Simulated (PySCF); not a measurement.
Gas-phase reaction: 3 GeCl2 + 2 ClO ⇌ 2 GeCl4 + GeO2

Energies from PySCF, thermal terms from the rigid-rotor harmonic-oscillator model, ideal gas at 1 bar. † marks an energy on the PBE0/def2-TZVP geometry and frequencies; other levels use their own. Open shells (unrestricted): ClO (multiplicity 2); the rest are closed-shell singlets. Spin-orbit splitting is ignored; it lowers the true energy and changes the entropy of ClO. Ge: all electrons, no relativistic terms. GeO2: computed as isolated molecules; such fragments, hydroxides, amides, oligomers or adducts are transient or little studied in the gas.

PBE0/def2-QZVP† gives ΔH°(298 K) = -731 kJ.

Problem. What do PBE0/def2-TZVP, M06-2X/def2-TZVP†, PBE0/def2-SVP† give?

Solution. PBE0/def2-TZVP: -739 kJ; M06-2X/def2-TZVP†: -825 kJ; PBE0/def2-SVP†: -773 kJ. For scale, ΔH°(298 K) is -731 kJ at this level, -757 kJ at ωB97M-V/def2-TZVP†, and runs from -825 to -608 kJ over the 14 levels computed.
